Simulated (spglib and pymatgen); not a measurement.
```cif
data_O16Sn8Ti4
_chemical_formula_sum 'Ti4 Sn8 O16'
_space_group_name_H-M_alt 'P42/mbc'
_space_group_IT_number 135
_space_group_name_Hall '-P 4c 2ab'
_cell_length_a 8.53329
_cell_length_b 8.53329
_cell_length_c 5.93016
_cell_angle_alpha 90.000
_cell_angle_beta 90.000
_cell_angle_gamma 90.000
loop_
_atom_site_label
_atom_site_type_symbol
_atom_site_symmetry_multiplicity
_atom_site_Wyckoff_symbol
_atom_site_fract_x
_atom_site_fract_y
_atom_site_fract_z
_atom_site_occupancy
Ti1 Ti 4 d 0.00000 0.50000 0.25000 1
Sn1 Sn 8 h 0.16276 0.14747 0.00000 1
O1 O 8 h 0.11977 0.40230 0.00000 1
O2 O 8 g 0.33643 0.16357 0.25000 1
```

Question: With the formal charges Ti +4, Sn +2, O -2, give the electrostatic site potentials and the Ewald energy per formula unit.

Answer: Ewald energy -220.24 eV per Ti(SnO2)2 (-21250 kJ/mol). Potentials: Ti (4d) -44.80 V, Sn (8h) -20.98 V, O (8h) 23.29 V, O (8g) 21.04 V (zero of potential: the cell average). This is the point-charge term alone, without repulsion, polarisation or covalency.

Structure: Materials Project mp-18288, relaxed with DFT. Analysis: spglib and pymatgen, 0.01 Å.
